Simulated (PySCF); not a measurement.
SMILES C(C[SiH2]Cl)[SiH](C)C (C4H13ClSi2), GFN2-xTB optimised geometry.

```
20

Si    -0.47     0.78     0.00
Cl    -1.08    -0.11    -1.71
C     -1.15    -0.21     1.48
C     -0.66    -1.66     1.49
Si    -1.34    -2.67     2.97
C     -3.25    -2.71     2.89
C     -0.66    -4.44     2.90
H      0.99     0.78     0.00
H     -0.99     2.15     0.00
H     -2.24    -0.21     1.46
H     -0.85     0.27     2.41
H      0.43    -1.67     1.52
H     -0.94    -2.15     0.55
H     -0.92    -2.01     4.22
H     -3.66    -3.35     3.66
H     -3.67    -1.72     3.02
H     -3.59    -3.09     1.93
H     -1.02    -5.03     3.73
H      0.43    -4.44     2.94
H     -0.95    -4.94     1.98
```

Density from PBE0/def2-SVP in PySCF 2.14.0 at that geometry.

Minimum of the electron density along straight lines between bonded atoms, close to the bond critical point (lines longer than 1.1 times the sum of covalent radii, or with two minima, are not listed):

```json
[
 {"bond": "Si1–Cl2", "length / Å": "2.020", "ρ at the minimum / e bohr⁻³": "0.096", "∇²ρ there / e bohr⁻⁵": "0.33", "position (fraction from the first atom)": "0.37"},
 {"bond": "Si1–C3", "length / Å": "1.902", "ρ at the minimum / e bohr⁻³": "0.114", "∇²ρ there / e bohr⁻⁵": "0.30", "position (fraction from the first atom)": "0.38"},
 {"bond": "C3–C4", "length / Å": "1.532", "ρ at the minimum / e bohr⁻³": "0.234", "∇²ρ there / e bohr⁻⁵": "-0.50", "position (fraction from the first atom)": "0.51"},
 {"bond": "C4–Si5", "length / Å": "1.910", "ρ at the minimum / e bohr⁻³": "0.110", "∇²ρ there / e bohr⁻⁵": "0.31", "position (fraction from the first atom)": "0.62"},
 {"bond": "Si5–C6", "length / Å": "1.903", "ρ at the minimum / e bohr⁻³": "0.110", "∇²ρ there / e bohr⁻⁵": "0.31", "position (fraction from the first atom)": "0.38"},
 {"bond": "Si5–C7", "length / Å": "1.901", "ρ at the minimum / e bohr⁻³": "0.110", "∇²ρ there / e bohr⁻⁵": "0.31", "position (fraction from the first atom)": "0.38"},
 {"bond": "Si1–H8", "length / Å": "1.462", "ρ at the minimum / e bohr⁻³": "0.120", "∇²ρ there / e bohr⁻⁵": "0.32", "position (fraction from the first atom)": "0.49"},
 {"bond": "Si1–H9", "length / Å": "1.462", "ρ at the minimum / e bohr⁻³": "0.120", "∇²ρ there / e bohr⁻⁵": "0.32", "position (fraction from the first atom)": "0.49"},
 {"bond": "C3–H10", "length / Å": "1.092", "ρ at the minimum / e bohr⁻³": "0.272", "∇²ρ there / e bohr⁻⁵": "-0.96", "position (fraction from the first atom)": "0.62"},
 {"bond": "C3–H11", "length / Å": "1.091", "ρ at the minimum / e bohr⁻³": "0.272", "∇²ρ there / e bohr⁻⁵": "-0.96", "position (fraction from the first atom)": "0.62"},
 {"bond": "C4–H12", "length / Å": "1.092", "ρ at the minimum / e bohr⁻³": "0.271", "∇²ρ there / e bohr⁻⁵": "-0.96", "position (fraction from the first atom)": "0.62"},
 {"bond": "C4–H13", "length / Å": "1.092", "ρ at the minimum / e bohr⁻³": "0.272", "∇²ρ there / e bohr⁻⁵": "-0.96", "position (fraction from the first atom)": "0.62"},
 {"bond": "Si5–H14", "length / Å": "1.476", "ρ at the minimum / e bohr⁻³": "0.114", "∇²ρ there / e bohr⁻⁵": "0.32", "position (fraction from the first atom)": "0.49"},
 {"bond": "C6–H15", "length / Å": "1.086", "ρ at the minimum / e bohr⁻³": "0.271", "∇²ρ there / e bohr⁻⁵": "-0.97", "position (fraction from the first atom)": "0.62"},
 {"bond": "C6–H16", "length / Å": "1.086", "ρ at the minimum / e bohr⁻³": "0.271", "∇²ρ there / e bohr⁻⁵": "-0.97", "position (fraction from the first atom)": "0.62"},
 {"bond": "C6–H17", "length / Å": "1.087", "ρ at the minimum / e bohr⁻³": "0.271", "∇²ρ there / e bohr⁻⁵": "-0.96", "position (fraction from the first atom)": "0.62"},
 {"bond": "C7–H18", "length / Å": "1.085", "ρ at the minimum / e bohr⁻³": "0.272", "∇²ρ there / e bohr⁻⁵": "-0.97", "position (fraction from the first atom)": "0.62"},
 {"bond": "C7–H19", "length / Å": "1.085", "ρ at the minimum / e bohr⁻³": "0.272", "∇²ρ there / e bohr⁻⁵": "-0.97", "position (fraction from the first atom)": "0.62"},
 {"bond": "C7–H20", "length / Å": "1.086", "ρ at the minimum / e bohr⁻³": "0.271", "∇²ρ there / e bohr⁻⁵": "-0.96", "position (fraction from the first atom)": "0.62"}
]
```
